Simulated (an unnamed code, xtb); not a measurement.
One start relaxed at several levels (xtb for GFN2-xTB, else the unnamed code in def2-TZVP; the unnamed code runs restricted): C4B2, start arrangement: ladder, atoms in the order B-C-C-C-B-C.

```xyz
6

B      1.5330    -0.8483     0.1189
C      1.4501     0.3071    -0.9417
C     -0.0414     0.5777    -0.5303
C      0.0414    -0.5777     0.5303
B     -1.4501    -0.3071     0.9417
C     -1.5330     0.8483    -0.1189
```
Charge 0, spin multiplicity 1.

The start has about C2v symmetry, which a relaxation tends to keep; saddle points are then followed down their imaginary modes, and whether a run stops on one can hang on numerical noise. Bonds are judged by distance (1.2 times the sum of covalent radii, 1.32 for bridging hydrogen, 1.5 where pieces are held stiffly; atoms across a flat four-ring of two O, N, S or halogen bridges, and doubly bridged s-block atoms, are not joined).

```tsv
level	first stationary point	lowering from it (kcal/mol)	final structure	point group	B–C bonds (Å)	C–C bonds (Å)	lowest mode (cm⁻¹)	rough cost (core-s, shared machine)
GFN2-xTB	minimum	0.0	planar, 6 bonds (2 B with 2 neighbours, 4 C with 2 neighbours)	C2v	1.413 to 1.437	1.328	301	-
PBE0-D3(BJ)	saddle of order 3, 349i, 296i, 156i cm⁻¹	55.3	three-dimensional, 7 bonds (1 B with 2 neighbours, 1 B with 3 neighbours, 3 C with 2 neighbours, 1 C with 3 neighbours)	C1	1.412 to 1.668	1.281 to 1.386	227	800
```

The multiplicity was held at 1; other spin states were not compared, and one may lie lower.
GFN2-xTB: Another start of this set ends 13.3 kcal/mol lower at this level (B1=C=C=BC#C1; D2h).
PBE0-D3(BJ): Another start of this set ends 32.3 kcal/mol lower at this level (planar, 9 bonds (1 B with 3 neighbours, 1 B with 5 neighbours, 2 C with 2 neighbours, 2 C with 3 neighbours); C2v).
